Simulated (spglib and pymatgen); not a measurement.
Space group Cmcm (No. 63); a = 4.0826 Å, b = 15.0280 Å, c = 6.6147 Å, α = β = γ = 90.00°

```json
[
 {"atom": "Lu", "site": "4c", "symmetry": "m2m", "x": "0.0000", "y": "0.1206", "z": "0.2500"},
 {"atom": "Ga", "site": "4b", "symmetry": "2/m..", "x": "0.0000", "y": "0.5000", "z": "0.0000"},
 {"atom": "Ga", "site": "4c", "symmetry": "m2m", "x": "0.0000", "y": "0.0700", "z": "0.7500"},
 {"atom": "Ga", "site": "8f", "symmetry": "m..", "x": "0.0000", "y": "0.3157", "z": "0.0513"},
 {"atom": "Ni", "site": "4c", "symmetry": "m2m", "x": "0.0000", "y": "0.2266", "z": "0.7500"}
]
```

Problem. How many optical modes are there at Γ, of which symmetry, and which show in IR and Raman spectra?

Solution. Point group mmm, 12 atoms in the primitive cell, 36 modes. Γ = 5Ag + 4B1g + B2g + 5B3g + 2Au + 7B1u + 7B2u + 5B3u. Acoustic: B1u + B2u + B3u. IR active: 6B1u + 6B2u + 4B3u. Raman active: 5Ag + 4B1g + B2g + 5B3g. Silent: 2Au. (Labels as in phonopy's character tables, standard setting.)

Coordinates from mp-1103114 of the Materials Project (computed, not measured). By spglib and pymatgen, symprec 0.01 Å.
